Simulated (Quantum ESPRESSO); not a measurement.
Field gradients of Cs2InSbCl6 from a PBE PAW density (pw.x of a modified build of Quantum ESPRESSO, JTH datasets) with the all-electron reconstruction of Petrilli and co-workers, 25 Ha, k-mesh 4×4×4 through Γ:

```yaml
crystal:
  lattice:
    - [0.00000, 5.67107, 5.67107]
    - [5.67107, 0.00000, 5.67107]
    - [5.67107, 5.67107, 0.00000]
  atoms:
    - { symbol: Cs, position: [0.75000, 0.75000, 0.75000] }
    - { symbol: Cs, position: [0.25000, 0.25000, 0.25000] }
    - { symbol: In, position: [0.50000, 0.50000, 0.50000] }
    - { symbol: Sb, position: [0.00000, 0.00000, 0.00000] }
    - { symbol: Cl, position: [0.76399, 0.23601, 0.23601] }
    - { symbol: Cl, position: [0.23601, 0.76399, 0.76399] }
    - { symbol: Cl, position: [0.23601, 0.76399, 0.23601] }
    - { symbol: Cl, position: [0.76399, 0.23601, 0.76399] }
    - { symbol: Cl, position: [0.23601, 0.23601, 0.76399] }
    - { symbol: Cl, position: [0.76399, 0.76399, 0.23601] }
```
Geometry: a computed entry of the Materials Project; it was not checked against measured cells. It is Cs2InSbCl6 in Fm-3m; whether this form has been observed was not checked. Stability against distortions was not tested.

Vzz is the sum of three terms, each taken along its main axis: the smooth valence density, the ions (nucleus and frozen core) with the augmentation charges of all other spheres, and the all-electron minus smooth density in the atom's own sphere. The split hangs on the datasets.  Cores are frozen. Against all-electron runs on small test molecules, this scheme's |Vzz| missed by −3 to −9 % on Cl.

```csv
site,smooth valence density,ions and other spheres,own sphere,Vzz (a.u.)
"Cl (atoms 5, 6, 7, 8, 9, 10)",-0.068,0.169,[?],[?]
```

**Question.** What belongs in the gaps?

**Answer.** 
- Cl (atoms 5, 6, 7, 8, 9, 10), own sphere: 1.133
- Cl (atoms 5, 6, 7, 8, 9, 10), Vzz (a.u.): 1.233
